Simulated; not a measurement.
# ESR parameters of Cs2NiO2

Aim: the g tensor that the resonance of Cs2NiO2 should show and the anisotropy of its spins, with the hyperfine coupling at the magnetic ion.

Program: an electronic-structure code. Level of theory: DFT, PBE+U, plane-wave PAW, PAW set soft_2, collinear spin, scalar-relativistic. Results are calculated unless marked as measured.

## Step 1: Starting point

The structure is tetragonal, space group I4/mmm (No. 139). Conventional cell: a = 4.404 Å, b = 4.404 Å, c = 13.583 Å, α = 90.00°, β = 90.00°, γ = 90.00°. Nearest to Cs lie 5 O at 3.05 to 3.13 Å. Nearest to Ni lie 2 O at 1.69 Å. Nearest to O lie 1 Ni at 1.69 Å and 5 Cs at 3.05 to 3.13 Å. Farther neighbours and most contacts between anions are not listed.

The structure is a relaxed one from the Materials Project, so its cell can be off by a few per cent.

The primitive cell that is run holds one Ni ion, whose images are parallel to it.

## Step 2: Ground state and spin-orbit pass

One collinear run gives the spin density, also at the nuclei; a second pass then couples the two spin channels by spin-orbit coupling for several directions of the moment, which gives orbital moments and direction energies. U = 5 eV on Ni is meant to offset the tendency of semilocal functionals to spread the spin.

Input file input.yaml:

```yaml
crystal:
  lattice:
    - [-2.20214247, 2.20214247, 6.79145236]
    - [2.20214247, -2.20214247, 6.79145236]
    - [2.20214247, 2.20214247, -6.79145236]
  atoms:
    - { symbol: Cs, position: [0.65079079, 0.65079079, 0.0] }
    - { symbol: Cs, position: [0.34920921, 0.34920921, 0.0] }
    - { symbol: Ni, position: [0.0, 0.0, 0.0], spin: 2.0 }
    - { symbol: O, position: [0.87565466, 0.87565466, 0.0] }
    - { symbol: O, position: [0.12434534, 0.12434534, 0.0] }
magnetization:
  spin_polarized: true
kpoints:
  mp_grid: { grid: [6, 6, 6] }
scf:
  lower_state_search: "off"
  occupations: { method: fermi_dirac, width: 0.01 }
hamiltonian:
  xc: pbe
  hubbard: [{ species: Ni, l: d, u_eff: 5 }]
output:
  efg:
    contact_densities: true
    quadrupole_moments_barn: { Cs: -0.00343, Ni: 0.162, O: -0.02558 }
  forces: true
  eigenstates:
    nscf_kmesh: { grid: [6, 6, 6] }
    top_band: c66
    magnetocrystalline_anisotropy:
      directions:
# [... lines on directions and stored grids left out ...]
```

Launch:

```
> dft run input.yaml --threads 2 --pin off --max-ram 5120MiB --backend cpu --events-out ev --progress --plain --runs-dir out
```

Numbers of over 12 decimals in the logs are rounded to 6 here.

The program printed:

```text
basis.fft_grid_basis auto: the FFT boxes are laid along the combinations [[1, -1, 0], [0, 1, 0], [1, 0, 1]] of the cell's own vectors, 6.229, 7.471 and 4.404 Å long. The dense box has 45×50×30 points. Along the cell's own vectors, as sized, it would have 50×50×50, 1.85 times as many. Of the 16 symmetry operations that the crystal satisfies within crystal.symmetry.tolerance (time reversal apart; of a slab, those that  [...]
[...]
Cs: output.efg is read without spin–orbit coupling, which moves field gradients at and beside such atoms by some per cent and up to a factor of two; PAW files take it under magnetization.noncollinear and magnetization.spin_orbit
Engine: dft, aarch64-unknown-linux-gnu
Pseudopotentials: kind: paw
Pseudopotential: Cs, paw, valence charge 9, recommended cutoff 420 eV (normal), Cs.paw
Pseudopotential: Ni, paw, valence charge 18, recommended cutoff 420 eV (normal), Ni.paw
Pseudopotential: O, paw, valence charge 6, recommended cutoff 420 eV (normal), O.paw
Functional definition: PBE
  parameter kappa = 0.804
  parameter beta = 0.066725
  exchange = pbe_x(kappa = kappa, mu = beta*pi^2/3)
  correlation = pbe_c(beta = beta)
Crystal: 5 atoms, lattice volume = 131.739 Å³
Basis set: ecut = 420 eV, 2623 PW (Γ), FFT grids on a1−a2, a2, a1+a3, exchange–correlation on 90×100×60 points (8 copies of the dense FFT grid, shifted against one another)
Bands: 30, of which v1, the nominal top of the filled ones, is band 24 counted from 1 (23 counted from 0)
Symmetry: 16 space group operations
Space group: I4/mmm (ITA 139), of the structure as read, at distance tolerance 5.1e-5 Å
Magnetic group: BNS 139.531 (UNI 1191), of the structure as read, at distance tolerance 5.1e-5 Å
k-points: 30 of 216
Non-local potential: Cs, projectors of the file, l = 0: 3, l = 1: 2, l = 2: 2, l = 3: 2
Non-local potential: Ni, projectors of the file, l = 0: 3, l = 1: 2, l = 2: 3, l = 3: 1
Non-local potential: O, projectors of the file, l = 0: 2, l = 1: 2, l = 2: 1
PAW form: soft (Blöchl's): semilocal exchange-correlation on the pseudo side does not see the compensation charge
PAW one-centre angular grid: Cs, 194 points (default); XC on 64 Gauss nodes
PAW one-centre angular grid: Ni, 590 points (default); XC on 64 Gauss nodes
PAW one-centre angular grid: O, 110 points (default); XC on 64 Gauss nodes
Initial density: superposition of atomic densities (chi_scale 0.1, normalization cell, long waves kept (reshape's long-wave potential 0.05 eV rms))
Starting moments: Σ|m| = 2 μB on 1 of 5 sites
Initial wavefunctions: pseudopotential atomic-orbital guess
Functional: x = pbe(κ = 0.804, μ = 0.219515), c = pbe(β = 0.066725)
SCF iter   1: F=—  HF=-18314.989485 eV  |F-HF|=—  |Δ(HF+E_count)|=         —  Δρ=7.14e-2 (↑2.95e-2 ↓7.14e-2)  dr2=8.21e0  dr2_m=1.28e0  M=2.000 μB ∫|m|=2.245 μB  β_m=0.30  ethr=3.10e-3  ⟨swp⟩=8.2  Hψ=8372  notcnv=0
preconditioner: auto → Resta (q_TF=auto, 2.306 Å⁻¹)  ε∞=5.0  [insulator: Δε(μ)=0.421 eV  Ē_g=9.660 eV  σ=0.010 eV  W_gap=1.00  n_scr=32 (ndim 8)  ℏωp=19.4 eV  f_vac=0.000  D(μ)=0.00/eV (n_scr^D=0)  ε∞_Penn≈5.0]
spin=Collinear: Resta preconditioning applied to the charge; magnetization (m = ρ↑ − ρ↓) channel mixes plain (no charge-response kernel on spin).
SCF iter   2: F=—  HF=-18314.349324 eV  |F-HF|=—  |Δ(HF+E_count)|=   6.40e-1  Δρ=3.66e-2 (↑2.74e-2 ↓3.66e-2)  dr2=2.52e0  dr2_m=4.20e-1  M=2.000 μB ∫|m|=2.332 μB  β_m=0.30  ethr=3.10e-3  ⟨swp⟩=2.9  Hψ=3770  notcnv=0  defer=97
SCF iter   3: F=—  HF=-18314.516948 eV  |F-HF|=—  |Δ(HF+E_count)|=   1.68e-1  Δρ=3.22e-2 (↑1.36e-2 ↓3.22e-2)  dr2=6.76e-1  dr2_m=4.75e-1  M=2.000 μB ∫|m|=2.270 μB  β_m=0.30  ethr=3.10e-3  ⟨swp⟩=2.8  Hψ=3225  notcnv=0  defer=92
Mixer restart at iter 3: flushing history
spin-set hold released at iteration 3 (the charge has settled, or the pull on large starting moments outlasts its swing): the magnetisation degrees of freedom join the quasi-Newton model from the next iteration; the mixer history was flushed
SCF iter   4: F=—  HF=-18314.670044 eV  |F-HF|=—  |Δ(HF+E_count)|=   1.53e-1  Δρ=1.82e-2 (↑1.37e-2 ↓1.82e-2)  dr2=4.76e-1  dr2_m=1.70e-1  M=2.000 μB ∫|m|=2.272 μB  β_m=0.51  ethr=1.41e-3  ⟨swp⟩=2.0  Hψ=2799  notcnv=0  defer=93
SCF iter   5: F=—  HF=-18314.858242 eV  |F-HF|=—  |Δ(HF+E_count)|=   1.88e-1  Δρ=2.01e-2 (↑3.95e-3 ↓2.01e-2)  dr2=3.93e-1  dr2_m=1.24e-1  M=2.000 μB ∫|m|=2.238 μB  β_m=0.57  ethr=9.92e-4  ⟨swp⟩=3.4  Hψ=3013  notcnv=0  defer=93
SCF iter   6: F=—  HF=-18314.878487 eV  |F-HF|=—  |Δ(HF+E_count)|=   2.02e-2  Δρ=2.12e-3 (↑1.16e-3 ↓2.12e-3)  dr2=1.18e-2  dr2_m=8.38e-4  M=2.000 μB ∫|m|=2.230 μB  β_m=0.78  ethr=8.19e-4  ⟨swp⟩=2.2  Hψ=3036  notcnv=0  defer=98
SCF iter   7: F=—  HF=-18314.887361 eV  |F-HF|=—  |Δ(HF+E_count)|=   8.87e-3  Δρ=1.49e-3 (↑1.41e-3 ↓1.49e-3)  dr2=1.09e-2  dr2_m=5.04e-5  M=2.000 μB ∫|m|=2.216 μB  β_m=0.66  ethr=2.45e-5  ⟨swp⟩=3.3  Hψ=3533  notcnv=0  defer=98
SCF iter   8: F=—  HF=-18314.886558 eV  |F-HF|=—  |Δ(HF+E_count)|=   8.03e-4  Δρ=3.88e-4 (↑3.77e-4 ↓3.88e-4)  dr2=5.82e-4  dr2_m=1.65e-5  M=2.000 μB ∫|m|=2.213 μB  β_m=0.83  ethr=2.28e-5  ⟨swp⟩=2.7  Hψ=3092  notcnv=0  defer=98
SCF iter   9: F=—  HF=-18314.886950 eV  |F-HF|=—  |Δ(HF+E_count)|=   3.92e-4  Δρ=2.26e-4 (↑7.95e-5 ↓2.26e-4)  dr2=1.05e-4  dr2_m=1.12e-5  M=2.000 μB ∫|m|=2.211 μB  β_m=0.92  ethr=1.21e-6  ⟨swp⟩=2.2  Hψ=3082  notcnv=0  defer=98
SCF iter  10: F=—  HF=-18314.887019 eV  |F-HF|=—  |Δ(HF+E_count)|=   6.94e-5  Δρ=1.20e-4 (↑3.79e-5 ↓1.20e-4)  dr2=2.75e-5  dr2_m=2.38e-6  M=2.000 μB ∫|m|=2.211 μB  β_m=0.94  ethr=2.19e-7  ⟨swp⟩=2.0  Hψ=2823  notcnv=0  defer=98
SCF iter  11: F=—  HF=-18314.887031 eV  |F-HF|=—  |Δ(HF+E_count)|=   1.18e-5  Δρ=4.63e-6 (↑3.81e-6 ↓4.63e-6)  dr2=1.46e-7  dr2_m=2.21e-9  M=2.000 μB ∫|m|=2.211 μB  β_m=0.97  ethr=5.72e-8  ⟨swp⟩=2.0  Hψ=2390  notcnv=0  defer=98
SCF iter  12: F=—  HF=-18314.887031 eV  |F-HF|=—  |Δ(HF+E_count)|=   2.67e-7  Δρ=9.74e-6 (↑3.39e-6 ↓9.74e-6)  dr2=1.73e-7  dr2_m=1.33e-8  M=2.000 μB ∫|m|=2.211 μB  β_m=0.97  ethr=2.08e-10  ⟨swp⟩=15.3  Hψ=13946  notcnv=0
iter 13 met the thresholds in force, and the SCF goes on: an eigenvalue changes by 0.71 meV, over its tolerance of 0.50 meV (output.eigenvalues, Limitations)
SCF iter  13: F=-18314.887031 eV  HF=-18314.887031 eV  |F-HF|=9.20e-9  |Δ(HF+E_count)|=   8.87e-9  Δρ=2.28e-6 (↑1.26e-6 ↓2.28e-6)  dr2=1.22e-8  dr2_m=4.00e-10  M=2.000 μB ∫|m|=2.211 μB  β_m=0.95  ethr=2.08e-10  ⟨swp⟩=5.8  Hψ=10196  notcnv=0
SCF iter  14: F=-18314.887031 eV  HF=-18314.887031 eV  |F-HF|=1.53e-10  |Δ(HF+E_count)|=  4.62e-10  Δρ=1.19e-7 (↑1.19e-7 ↓9.65e-8)  dr2=1.30e-10  dr2_m=2.04e-12  M=2.000 μB ∫|m|=2.211 μB  ethr=2.54e-11  ⟨swp⟩=5.0  Hψ=9371  notcnv=0
SCF 1 converged in 14 iterations: F = -18314.887031 eV  dr2 = 1.30e-10
  greatest PAW one-centre occupation: 1.001 electrons in one spin orbital (limit 2), on the Ni atom at site 2 (counted from 0), in its partial waves of l = 1
NSCF: frozen V_eff on 30 k-points
Magnetocrystalline anisotropy: 0 of 30 k-points coupled
Magnetocrystalline anisotropy: 30 of 30 k-points coupled
SCF converged after 14 iterations
an eigenvalue changed by more than its tolerance at an iteration that met the thresholds in force, so the SCF went on 1 time: the last check found none over its tolerance
Magnetization: 2.0000 μB (25.0000 up, 23.0000 down)
Absolute magnetization: 2.2102 μB (∫|ρ↑−ρ↓|, with the PAW one-centre terms)
Spin contamination: 0.0092 ħ² per cell (⟨S²⟩ above its minimum at these occupations)
Per-site moments (μB) at R_I (Å): [(0.00291933, 1.259901), (0.00291933, 1.259901), (1.306582, 0.696700), (0.241663, 0.696700), (0.241663, 0.696700)]
Free energy (F): -18314.887031 eV
Harris-Foulkes:  -18314.887031 eV  (|F-HF|=1.53e-10)
Internal energy: -18314.887031 eV  (E = F + TS)
E sigma→0 (E₀):  -18314.887031 eV
Fermi energy:    6.168050 eV
[...]
--- Forces (eV/Å), atoms counted from 1 ---
  atom   1  Cs    -0.00000000     0.00000000     0.01539549
  atom   2  Cs     0.00000000    -0.00000000    -0.01539549
  atom   3  Ni     0.00000000     0.00000000    -0.00000000
  atom   4  O      0.00000000    -0.00000000    -0.86715518
  atom   5  O     -0.00000000    -0.00000000     0.86715518
  max |Σ_I F_I| component: 1.11e-16 eV/Å
--- PAW observables at the nuclei: V_zz in 10²¹ V/m², potentials from the cell's mean, atoms counted from 1 ---
  atom   1  Cs V_zz =    +6.775255   η = 0.0000   by run symmetry: allowed   C_q = -0.5619 MHz
            electrostatic potential = -9374.449085 V   contact ρ = 1900606.288406 e/Å³   contact ρ_s (e/Å³): all electrons -0.012240, valence -0.024410
  atom   2  Cs V_zz =    +6.775255   η = 0.0000   by run symmetry: allowed   C_q = -0.5619 MHz
            electrostatic potential = -9374.449085 V   contact ρ = 1900606.288406 e/Å³   contact ρ_s (e/Å³): all electrons -0.012240, valence -0.024410
  atom   3  Ni V_zz =    +1.682625   η = 0.0000   by run symmetry: allowed   C_q = +6.5911 MHz
            electrostatic potential = -3565.518211 V   contact ρ = 130421.744191 e/Å³   contact ρ_s (e/Å³): all electrons -2.291403, valence +1.778501
  atom   4  O  V_zz =    -0.123055   η = 0.0000   by run symmetry: allowed   C_q = +0.0761 MHz
            electrostatic potential = -622.693265 V   contact ρ = 2158.746707 e/Å³   contact ρ_s (e/Å³): all electrons +0.130153, valence +0.558836
  atom   5  O  V_zz =    -0.123055   η = 0.0000   by run symmetry: allowed   C_q = +0.0761 MHz
            electrostatic potential = -622.693265 V   contact ρ = 2158.746707 e/Å³   contact ρ_s (e/Å³): all electrons +0.130153, valence +0.558836
--- Band table (eV; the first three rows and the last of 60) ---
[...]
Occupation matrices written to <dir>
```

Run time: 2.9 min. Hardware: 2 threads of Arm Neoverse N1, shared host; peak memory 0.82 GiB; 5.7 min of CPU time.

The cell carries 2.00 μB, S = 1 on each ion. Ni (atom 3) has 2 O at 1.69 Å round it and 1.31 μB in its sphere.

Energies and orbital moments by direction:

| direction | energy (meV) | orbital moment (μB) | on atom 3 (μB) |
| --- | --- | --- | --- |
| [1 0 0] | 0.0000 | 0.1775 | 0.1729 |
| [0 1 0] | 0.0000 | 0.1775 | 0.1729 |
| [0 0 1] | 1.1320 | 0.0102 | 0.0219 |
| [1 1 0] | 0.0000 | 0.1775 | 0.1729 |
| [1 0 1] | 0.5658 | 0.0939 | 0.0974 |
| [0 1 1] | 0.5658 | 0.0939 | 0.0974 |
| [1 1 1] | 0.3772 | 0.1218 | 0.1226 |

With g(n) = 2.0023 + L(n)/S, L and S summed over the cell's ions (S = 1), fitted to a symmetric tensor and averaged over the point group, the principal values are:

| g | axis x | axis y | axis z |
| --- | --- | --- | --- |
| 2.0125 | 0.00 | 0.00 | 1.00 |
| 2.1798 | 0.00 | 1.00 | 0.00 |
| 2.1798 | 1.00 | 0.00 | 0.00 |

The direction energies per ion, fitted to a tensor and divided by S(S − 1/2), give D = +18.3 cm⁻¹ (+547 GHz).

Isotropic hyperfine couplings from the spin density at the nuclei:

```csv
atom,nucleus,atoms with this value,A_iso (MHz)
3,⁶¹Ni,1,67.9
4,¹⁷O,2,-5.8
1,¹³³Cs,2,-0.5
```

The ion's own value rests on core polarisation and comes out too small in this program at this level.

## Step 3: Cost against result

No level is known beforehand to be right for these quantities, so U and numerical settings are varied.

Times are on 2 threads of Arm Neoverse N1, shared host.

```
                            run   mesh     time  moment (μB)      g₁      g₂      g₃  D (MHz)  A_iso ⁶¹Ni (MHz)  A_iso ¹⁷O (MHz)
                  PBE+U Ni 5 eV  6×6×6  2.9 min         2.00  2.0125  2.1798  2.1798    5.5e5              67.9             -5.8
                            PBE  6×6×6  2.8 min         2.00  2.0098  2.1160  2.1160    6.5e5              63.8             -6.8
                  PBE+U Ni 3 eV  6×6×6  2.8 min         2.00  2.0111  2.1503  2.1503    5.9e5              67.0             -6.4
                  PBE+U Ni 7 eV  6×6×6  2.8 min         2.00  2.0138  2.2142  2.2142    5.3e5              67.3             -5.0
PBE+U Ni 5 eV, smearing 0.05 eV  6×6×6  2.8 min         2.00  2.0125  2.1798  2.1798    5.5e5              67.9             -5.8
```

## Step 4: Results

```json
{"spin": "S = 1 on Ni (as for Ni²⁺ d⁸), 2 O at 1.69 Å", "g": "⊥ 2.1798, ∥ 2.0125", "D": "+18.3 cm⁻¹ (+547 GHz)", "A_iso on Ni, atom 3": "67.9 MHz (⁶¹Ni)", "A_iso on O, atom 4": "-5.8 MHz (¹⁷O)", "A_iso on Cs, atom 1": "-0.5 MHz (¹³³Cs), unsettled: -1.5 to 0.5 over the runs"}
```

In words: As a paramagnet of local spins, Cs2NiO2 has S = 1 on each ion and g = ⊥ 2.1798, ∥ 2.0125, with D = +18.3 cm⁻¹ (+547 GHz) (PBE+U Ni 5 eV); the run puts the contact coupling on Ni at 68 MHz. The shift is positive: in a shell more than half full the orbital moment adds to the spin. D > 0: the spin prefers the plane across the main axis. The mean g shift is +0.078 at U = 0 eV, +0.102 at U = 3 eV, +0.122 at U = 5 eV and +0.145 at U = 7 eV. The run with smearing 0.05 eV moves g by less than 0.0001. Over the levels the principal g values move by up to 0.0981. Over the levels whose D holds up it spans +17.6 cm⁻¹ (+528 GHz) to +21.7 cm⁻¹ (+652 GHz). Forces of up to 0.9 eV/Å remain on the given positions, so the site's shape, and with it g and the couplings, may be off. Orbital moments are counted in the atomic spheres alone, and such calculations usually give late ions like this one too small a g shift. The contact coupling of a d ion comes from core polarisation, which the runs underestimate, at times by more than half, by the functional and perhaps by the program's treatment of the core; the orbital part of the hyperfine coupling isn't included. Contact couplings are scalar-relativistic, without spin-orbit terms, which matters on the heavy nuclei. The parallel pattern is a device, not a claim about the crystal's order. In it the couplings also hold the fields sent by neighbouring ions, which cancel in part in other patterns, so they aren't those of a dilute ion. In a concentrated magnet the direction energies also hold anisotropic exchange.

[Logs are printed without paths, hosts, clocks, repeated set-up lines and the standing remarks that a program may print on its own settings, such as how far it seeks lower states.]

[Hosts, paths, dates, database ids (printed as entryN), source tags and the programs' standing remarks are cut or masked in the printed files.]

[A later check with an all-electron program, on Mn²⁺ in one crystal, gave about the same coupling, so for Mn the shortfall against experiment is probably not the program's treatment of the core; other ions were not checked so.]
